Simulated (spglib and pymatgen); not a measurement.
A powder of GdAl₃ is hexagonal.

Simulated powder pattern, Ag Kα, λ = 0.560885 Å (kinematic, ideal powder, no thermal factors, no anomalous dispersion; the 18 strongest lines at most, above 1 %, up to 2θ = 30°):

```json
[
 {"2θ (°)": "5.87", "I/Imax (%)": "22"},
 {"2θ (°)": "9.15", "I/Imax (%)": "94"},
 {"2θ (°)": "10.17", "I/Imax (%)": "46"},
 {"2θ (°)": "11.75", "I/Imax (%)": "24"},
 {"2θ (°)": "13.70", "I/Imax (%)": "100"},
 {"2θ (°)": "14.04", "I/Imax (%)": "22"},
 {"2θ (°)": "15.57", "I/Imax (%)": "14"},
 {"2θ (°)": "17.09", "I/Imax (%)": "28"},
 {"2θ (°)": "17.37", "I/Imax (%)": "24"},
 {"2θ (°)": "17.67", "I/Imax (%)": "9.8"},
 {"2θ (°)": "18.35", "I/Imax (%)": "15"},
 {"2θ (°)": "20.43", "I/Imax (%)": "20"},
 {"2θ (°)": "21.02", "I/Imax (%)": "12"},
 {"2θ (°)": "22.42", "I/Imax (%)": "22"},
 {"2θ (°)": "24.25", "I/Imax (%)": "20"},
 {"2θ (°)": "24.68", "I/Imax (%)": "15"},
 {"2θ (°)": "24.88", "I/Imax (%)": "22"},
 {"2θ (°)": "26.75", "I/Imax (%)": "13"}
]
```

Task: Assign Miller indices and find the cell.

Result: Centring P, a = 6.3256 Å, b = 6.3256 Å, c = 4.5885 Å, α = 90.00°, β = 90.00°, γ = 120.00°. Lines: 5.87° (1 0 -1 0), 9.15° (1 0 -1 1), 10.17° (1 1 -2 0), 11.75° (2 0 -2 0), 13.70° (2 0 -2 1), 14.04° (0002), 15.57° (2 1 -3 0), 17.09° (2 1 -3 1), 17.37° (1 1 -2 2), 17.67° (3 0 -3 0), 18.35° (2 0 -2 2), 20.43° (2 2 -4 0), 21.02° (2 1 -3 2), 22.42° (3 1 -4 1), 24.25° (2 0 -2 3), 24.68° (4 0 -4 1), 24.88° (2 2 -4 2), 26.75° (3 2 -5 1). The structure behind the pattern has space group P6₃/mmc (No. 194); the lines alone need not fix it.

Coordinates from mp-865411 of the Materials Project (computed, not measured). By spglib and pymatgen, symprec 0.01 Å.
